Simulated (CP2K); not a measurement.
Consider imidazolium at its PBE geometry (Å).

```xyz
10

C     0.0773   -1.1715    0.1664
C    -1.0728   -0.4887   -0.1180
N    -0.7203    0.8461   -0.2342
C     0.5970    0.9941   -0.0320
N     1.0901   -0.2287    0.2130
H     0.2564   -2.2253    0.3374
H    -2.0912   -0.8339   -0.2422
H    -1.3615    1.6102   -0.4403
H     1.1540    1.9226   -0.0565
H     2.0708   -0.4248    0.4065
```

Method: CP2K XAS_TDP, all-electron GAPW, PBEh(45%), aug-cc-pVDZ, TDA, GW2X-corrected core level, no relativity.

Question: Predict the bright core excitations at the N K edge.

Leading lines: N3 403.05 eV and N5 403.05 eV. The leading line of an atom is its first one with 35 % of the strongest within 2.5 eV of its lowest line over the strength cut. Core ionisation energies at this level: N3 413.50 and N5 413.50 eV.

The first six lines of each atom with a strength over 0.0015:

| atom | energy (eV) | states | strength, one atom | above the computed threshold |
| --- | --- | --- | --- | --- |
| N3 (bonded to 2 C and H) | 403.05 | 1 | 0.0380 |  |
|  | 406.14 | 1 | 0.0178 |  |
|  | 406.31 | 1 | 0.0016 |  |
|  | 408.32 | 1 | 0.0086 |  |
|  | 408.61 | 1 | 0.0174 |  |
|  | 408.79 | 1 | 0.0072 |  |
| N5 (bonded to 2 C and H) | 403.05 | 1 | 0.0379 |  |
|  | 406.14 | 1 | 0.0178 |  |
|  | 406.30 | 1 | 0.0016 |  |
|  | 408.32 | 1 | 0.0084 |  |
|  | 408.62 | 1 | 0.0168 |  |
|  | 408.79 | 1 | 0.0077 |  |

Lines are vertical, at one geometry, with no vibrational structure. GW2X ionisation energies and lines can be off by 1 to 2 eV either way, and a good line position may hide errors that cancel. These values hold no scalar relativity, about 0.2 eV for N 1s. Rydberg lines, and the discretised continuum above threshold, depend on the basis and the box. The ion (charge +1) is isolated, with no counter-ion or solvent.

Run time: 24 s on 2 threads of Arm Neoverse V1, shared host (CP2K, core-level spectrum, PBEh(45%), all-electron, C3H5N2, 10 atoms, charge +1, basis aug-cc-pVDZ).

[Banner, clock and machine lines of the logs are left out without a mark of their own.]

[Logs are printed without paths, hosts, clocks, repeated set-up lines and the standing remarks that a program may print on its own settings, such as how far it seeks lower states.]

[Hosts, paths, dates, database ids (printed as entryN), source tags and the programs' standing remarks are cut or masked in the printed files.]
